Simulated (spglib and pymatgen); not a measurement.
## RbCaBr3: one structure

The cell below is in an arbitrary setting: basis, origin, orientation and order of atoms are not standard.

```
RbCaBr3
1.0
   -4.06004    -4.06189     0.00000
   -4.06887    -4.06189     5.74042
   -4.06887     4.06189     5.74042
Br Ca Rb
3 1 1
Direct
  0.75346   0.87728   0.00003
  0.73398   0.88466   0.49079
  0.75346   0.37442   0.50289
  0.26003   0.37116   0.50334
  0.73852   0.38946   0.00013
```

Q: What is the symmetry of this crystal? Give space group, standard cell and sites.

A: Monoclinic, point group m, Pearson symbol mS10; the primitive cell holds 5 atoms. Sites, in one of the equivalent choices of origin:

Space group Cm (No. 8); a = 8.120 Å, b = 8.124 Å, c = 5.740 Å, α = γ = 90.00°, β = 90.09°

| atom | site | symmetry | x | y | z |
|---|---|---|---|---|---|
| Rb | 2a | m | 0.4984 | 0.5000 | 0.9981 |
| Ca | 2a | m | 0.4951 | 0.0000 | 0.4830 |
| Br | 4b | 1 | 0.2470 | 0.2486 | 0.4858 |
| Br | 2a | m | 0.0077 | 0.5000 | 0.9840 |

The structure is the DFT-relaxed one (GGA, GGA+U or r2SCAN) of Materials Project entry mp-998198. Analysis: spglib and pymatgen, 0.01 Å.
